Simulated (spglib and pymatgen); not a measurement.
Space group Fmmm (No. 69); a = 8.2860 Å, b = 8.3554 Å, c = 15.9050 Å, α = β = γ = 90.00°

```
atom  site  symmetry       x       y       z
----  ----  --------  ------  ------  ------
Ba     16n       .m.  0.2537  0.0000  0.1319
Sc      8c     2/m..  0.0000  0.2500  0.2500
Cu      8h       m2m  0.0000  0.2725  0.0000
O      16m       m..  0.0000  0.2312  0.1114
O       8i       mm2  0.0000  0.0000  0.2559
O       8f       222  0.2500  0.2500  0.2500
O       4b       mmm  0.5000  0.5000  0.5000
```

Task: Decompose the zone-centre vibrations into irreducible representations and say which are IR or Raman active.

Result: Point group mmm, 17 atoms in the primitive cell, 51 modes. Γ = 6Ag + 4B1g + 5B2g + 6B3g + 3Au + 10B1u + 9B2u + 8B3u. Acoustic: B1u + B2u + B3u. IR active: 9B1u + 8B2u + 7B3u. Raman active: 6Ag + 4B1g + 5B2g + 6B3g. Silent: 3Au. (Labels as in phonopy's character tables, standard setting.)

The structure is the DFT-relaxed one (GGA, GGA+U or r2SCAN) of Materials Project entry mp-1228084. Worked out with spglib and pymatgen to 0.01 Å.
